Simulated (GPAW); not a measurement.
# Polarising 1T-HgClI monolayer with a field along the normal

The dipole of the cell at several fields, atoms fixed. What does the strongest field give, and what length does the slope stand for?

Set-up. GPAW 26.7.0, plane waves (400 eV), PAW setups, PBE, 9×9 mesh, a dipole layer in the vacuum; geometry relaxed without an applied field with GPAW. The cell's area is 15.35 Å², and e/ε0 = 180.95 V Å.

What came out, but for one run:

| field (V/Å) | dipole (e Å) |
| --- | --- |
| −0.2 | −0.1479 |
| −0.1 | −0.1073 |
| −0.05 | −0.0870 |
| 0.05 | −0.0465 |
| 0.1 | −0.0261 |
| 0.2 | 0.0145 |
| 0.3 | ? |

Q: What is the dipole at 0.3 V/Å?

A: A line through the 6 points has the slope α = 0.406 e Å per V/Å and the intercept p₀ = −0.0667 e Å (r.m.s. residual 3.7e−05). At 0.3 V/Å it gives p = −0.0667 + 0.406 × 0.3 = 0.0551 e Å; the run gives 0.0553 e Å, so the response stays linear to 0.2 % of the induced part. Dividing by ε0 and the area: α/(ε0 A) = 0.406 × 180.95 / 15.35 = 4.79 Å, against 3.17 Å between the outer nuclei. For a gapped layer this length is t(1 − 1/ε), so it fixes ε only once a thickness t is chosen.

Caveats: This is the electronic response alone; ions that move would add to it in polar layers. No run was spin-polarised, so magnetic states weren't tested. Spin-orbit coupling is left out, which matters for the heavier atoms here. Layers with unlike faces were relaxed with their cell in a fully periodic cell without the dipole layer, so their atoms felt a small spurious field.

Wall times in the study that this comes from, which may hold more runs than are used here (GPAW, PBE, HgICl, 3 atoms, k-mesh 9×9), all on 1 thread of Arm Neoverse V1, shared host:

| run | cutoff | runs | wall time |
| --- | --- | --- | --- |
| relaxation | 600 eV | 1 | 17 min |
| whole script | 400 eV | 8 | 40 s to 2.7 min each |
